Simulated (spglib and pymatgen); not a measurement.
Space group C2/m (No. 12); a = 12.239 Å, b = 3.262 Å, c = 5.812 Å, α = γ = 90.00°, β = 116.63°

```json
[
 {"atom": "V", "site": "4i", "symmetry": "m", "x": "0.2569", "y": "0.0000", "z": "0.3110"},
 {"atom": "Co", "site": "2a", "symmetry": "2/m", "x": "0.0000", "y": "0.0000", "z": "0.0000"},
 {"atom": "S", "site": "4i", "symmetry": "m", "x": "0.3628", "y": "0.0000", "z": "0.0202"},
 {"atom": "S", "site": "4i", "symmetry": "m", "x": "0.1080", "y": "0.0000", "z": "0.4484"}
]
```

Problem. How many optical modes are there at Γ, of which symmetry, and which show in IR and Raman spectra?

Solution. Point group 2/m, 7 atoms in the primitive cell, 21 modes. Γ = 6Ag + 3Bg + 4Au + 8Bu. Acoustic: Au + 2Bu. IR active: 3Au + 6Bu. Raman active: 6Ag + 3Bg. Silent: none. (Labels as in phonopy's character tables, standard setting.)

The structure is the DFT-relaxed one (GGA, GGA+U or r2SCAN) of Materials Project entry mp-1077935. (spglib and pymatgen; tolerance 0.01 Å.)
